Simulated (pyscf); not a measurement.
Thermochemistry of product channels of H₂C=CH–CH₃ + O [triplet] on the triplet surface, in kJ/mol, from CCSD(T)/def2-TZVPP + ΔMP2(QZVPP) energies (ideal gas, 1 atm, RRHO with modes under 100 cm⁻¹ raised to 100, one conformer, R ln 2 for rigid chiral ones). Structures and frequencies: ωB97X-D3(BJ)/def2-SVP in PySCF. Correlated levels are frozen-core, on RHF or UHF. ΔMP2 is the change of the MP2 total energy from the triple- to the quadruple-zeta basis.

```json
[
 {"products": ":HC–CH₃ [triplet] + H₂C=O", "ΔE": "?", "ΔH(298 K)": "-20.4", "ΔG(600 K)": "-51.3", "ΔG(1200 K)": "-78.9"},
 {"products": "H₃C–CH=O + CH₂ [triplet]", "ΔE": "-25.0", "ΔH(298 K)": "-39.7", "ΔG(600 K)": "-64.6", "ΔG(1200 K)": "?"}
]
```

Task: Fill in the missing entries.

Result: 
- :HC–CH₃ [triplet] + H₂C=O, ΔE: -8.0
- H₃C–CH=O + CH₂ [triplet], ΔG(1200 K): -88.4

These are energies of the channels, which say nothing of barriers. :HC–CH₃ [triplet] lies 305.9 kJ/mol over its isomer H₂C=CH₂, and others may lie lower still (electronic energy, ωB97M-D3(BJ)). The CCSD(T) − MP2 part came from the unnamed code, without density fitting, on the same reference. Left out: orbital degeneracy and the spin-orbit lowering of O.
